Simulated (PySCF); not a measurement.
Gas-phase reaction: BH₂Cl + 2 H + BCl₃ + 2 N = 2 BCl₂NH₂

Computed with PySCF (xtb for GFN2) and rigid-rotor harmonic-oscillator thermochemistry at 1 bar. † marks an energy on the PBE0/def2-TZVP geometry and frequencies; other levels use their own. Open shells (unrestricted): H (multiplicity 2), N (multiplicity 4); the rest are closed-shell singlets. GFN2 has no spin-polarisation term. B3LYP is the form with VWN-RPA correlation. BH₂Cl, BCl₂NH₂: computed as isolated molecules; such fragments, hydroxides, amides, oligomers or adducts are transient or little studied in the gas.

```json
[
 {"level": "B3LYP/def2-TZVP†", "ΔH°(298 K), kJ": "?"},
 {"level": "GFN2-xTB", "ΔH°(298 K), kJ": "?"},
 {"level": "PBE/def2-SVP", "ΔH°(298 K), kJ": "?"},
 {"level": "PBE/def2-TZVP†", "ΔH°(298 K), kJ": "-1772"},
 {"level": "LDA/def2-TZVP†", "ΔH°(298 K), kJ": "-2028"},
 {"level": "ωB97M-V/def2-TZVP†", "ΔH°(298 K), kJ": "-1730"}
]
```

Question: Some entries are withheld; supply them.

Answer: 
- B3LYP/def2-TZVP†, ΔH°(298 K), kJ: -1712
- GFN2-xTB, ΔH°(298 K), kJ: -2395
- PBE/def2-SVP, ΔH°(298 K), kJ: -1791
